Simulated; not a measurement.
Caution, from a PySCF single point (PBE0-D3(BJ)/def2-TZVPD) at this geometry: the highest occupied level lies above zero, so the state may not be bound. This triplet is an excited state, 1.08 eV above the relaxed singlet at the level composite: frozen-core CCSD(T) with HF/aug-cc-pVQZ and the correlation energy extrapolated as X^-3 from aug-cc-pVTZ and aug-cc-pVQZ, plus CCSDT(Q) minus CCSD(T) in aug-cc-pVDZ // PBE0-D3(BJ)/def2-TZVPD (unnamed code).

Species: HAlF, SMILES `[F][AlH-]` (excited triplet) (charge -1, multiplicity 3).

Question: Give a relaxed geometry from PBE0-D3(BJ)/def2-TZVPD (unnamed code).

Answer: the end point of this relaxation (outside a Z-matrix the atoms follow the SMILES, hydrogens last).
Z-matrix (Å, degrees):
```
Al
F 1 1.7199
H 1 1.6262 2 114.53
```
